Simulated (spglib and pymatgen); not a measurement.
Space group Fdd2 (No. 43); a = 17.6066 Å, b = 18.8694 Å, c = 6.6062 Å, α = 90.00°, β = 90.00°, γ = 90.00°

```tsv
atom	site	symmetry	x	y	z
Rb	16b	1	0.2040	0.0615	0.1234
Al	16b	1	0.2092	0.1575	0.6331
Si	16b	1	0.1009	0.0345	0.6247
Si	8a	..2	0.0000	0.0000	0.0002
O	16b	1	0.1864	0.2899	0.1061
O	16b	1	0.0525	0.0842	0.4715
O	16b	1	0.3962	0.0477	0.0493
O	16b	1	0.1877	0.0655	0.6406
O	16b	1	0.2067	0.1898	0.3825
```

Primitive lattice vectors (Å):
```
0.0000  9.4347  3.3031
8.8033  0.0000  3.3031
8.8033  9.4347  0.0000
```

Q: Give the reciprocal lattice vectors (with 2π) and the volume of the Brillouin zone.

A: rows in 1/Å:
```
-0.3569   0.3330   0.9511
 0.3569  -0.3330   0.9511
 0.3569   0.3330  -0.9511
```

Zone volume 0.4521 Å⁻³.

Q: Reduce the Γ-centred 6×6×6 Monkhorst–Pack mesh by symmetry and time reversal: how many points are left?

A: 46 of 216.

Structure: Materials Project mp-975622, relaxed with DFT. By spglib and pymatgen, symprec 0.01 Å.
